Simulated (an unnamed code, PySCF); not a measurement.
Input for the unnamed code:
Input for the unnamed code:
```yaml
crystal:
  periodic: [false, false, false]
  atoms:
    - {symbol: F, position_ang: [-1.79775199, 1.18889649, -0.24030352]}
    - {symbol: C, position_ang: [-1.51379715, -0.03285996, -0.03914968]}
    - {symbol: F, position_ang: [-1.79645323, -0.48453101, 1.11405492]}
    - {symbol: F, position_ang: [-1.73419829, -0.82002900, -1.01155405]}
    - {symbol: I, position_ang: [1.07619650, 0.02336097, 0.02783249]}
basis:
  gaussian:
    orbitals: STO-3G
hamiltonian:
  xc: b3lyp
total_charge: 1
magnetization: {spin_polarized: true, initial_magnetization: 1}
accuracy: high
```

Question: Convert this to an input for PySCF.

Answer: This is not unique; one that fits is 
```python
from pyscf import gto, scf, dft

mol = gto.Mole()
mol.atom = '''
    F    -1.79775199    1.18889649   -0.24030352
    C    -1.51379715   -0.03285996   -0.03914968
    F    -1.79645323   -0.48453101    1.11405492
    F    -1.73419829   -0.82002900   -1.01155405
    I     1.07619650    0.02336097    0.02783249
'''
mol.basis = 'sto-3g'
mol.charge = 1
mol.spin = 1
mol.verbose = 4
mol.build()

mf = dft.UKS(mol)
mf.xc = 'b3lyp'
mf.grids.atom_grid = (99, 590)
mf.grids.prune = None
mf.kernel()
```

Both were run: the unnamed code gave -7185.330798 Eh and PySCF -7185.330797 Eh, 0.000 mEh apart.
